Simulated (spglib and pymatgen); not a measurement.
Simulated powder pattern, Cu Kα, λ = 1.54184 Å (kinematic, ideal powder, no thermal factors, no anomalous dispersion; the 14 strongest lines at most, above 1 %, up to 2θ = 90°):

```tsv
2θ (°)	I/Imax (%)
19.26	100
24.92	32
32.32	37
34.35	11
34.94	48
35.58	28
39.09	13
44.41	29
46.96	12
51.12	12
54.30	20
56.07	12
58.91	25
61.52	22
```

### Question
Pick the candidate that matches the pattern.
A) Li2Mn3SbO8, P31c (No. 159), a = b = 6.0296 Å, c = 9.8031 Å, α = β = 90.00°, γ = 120.00°
B) Mn2FeSbO6, P2₁/c (No. 14), a = 5.3179 Å, b = 5.4663 Å, c = 9.3679 Å, α = γ = 90.00°, β = 124.24°
C) LiNiSbO4, Imma (No. 74), a = 6.0566 Å, b = 6.2117 Å, c = 8.6311 Å, α = β = γ = 90.00°
D) LiSb(MoO4)2, C2/c (No. 15), a = 22.1007 Å, b = 5.0219 Å, c = 5.6339 Å, α = γ = 90.00°, β = 100.38°

### Answer
A, Li2Mn3SbO8, P31c (No. 159), a = b = 6.0296 Å, c = 9.8031 Å, α = β = 90.00°, γ = 120.00°

Other candidates: LiNiSbO4, DFT-relaxed, Materials Project mp-756254; Mn2FeSbO6, DFT-relaxed, Materials Project mp-1189105; LiSb(MoO4)2, DFT-relaxed, Materials Project mp-836278.

The structure is the DFT-relaxed one (GGA, GGA+U or r2SCAN) of Materials Project entry mp-763186. By spglib and pymatgen, symprec 0.01 Å.
